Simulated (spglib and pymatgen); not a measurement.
**ScFe₂ in P6₃/mmc**

Space group P6₃/mmc (No. 194); a = 4.988 Å, b = 4.988 Å, c = 8.138 Å, α = 90.00°, β = 90.00°, γ = 120.00°

| atom | site | symmetry | x | y | z |
|---|---|---|---|---|---|
| Sc | 4f | 3m. | 0.3333 | 0.6667 | 0.0633 |
| Fe | 2a | -3m. | 0.0000 | 0.0000 | 0.0000 |
| Fe | 6h | mm2 | 0.3338 | 0.1669 | 0.2500 |

### Question
Generate every atomic position in the conventional cell.

### Answer
12 atoms, in fractional coordinates:

| atom | x | y | z |
|---|---|---|---|
| Sc | 0.3333 | 0.6667 | 0.0633 |
| Sc | 0.3333 | 0.6667 | 0.4367 |
| Sc | 0.6667 | 0.3333 | 0.5633 |
| Sc | 0.6667 | 0.3333 | 0.9367 |
| Fe | 0.0000 | 0.0000 | 0.0000 |
| Fe | 0.0000 | 0.0000 | 0.5000 |
| Fe | 0.1669 | 0.3338 | 0.7500 |
| Fe | 0.1669 | 0.8331 | 0.7500 |
| Fe | 0.3338 | 0.1669 | 0.2500 |
| Fe | 0.6662 | 0.8331 | 0.7500 |
| Fe | 0.8331 | 0.1669 | 0.2500 |
| Fe | 0.8331 | 0.6662 | 0.2500 |

The structure is the DFT-relaxed one (GGA, GGA+U or r2SCAN) of Materials Project entry mp-1095443. (spglib and pymatgen; tolerance 0.01 Å.)
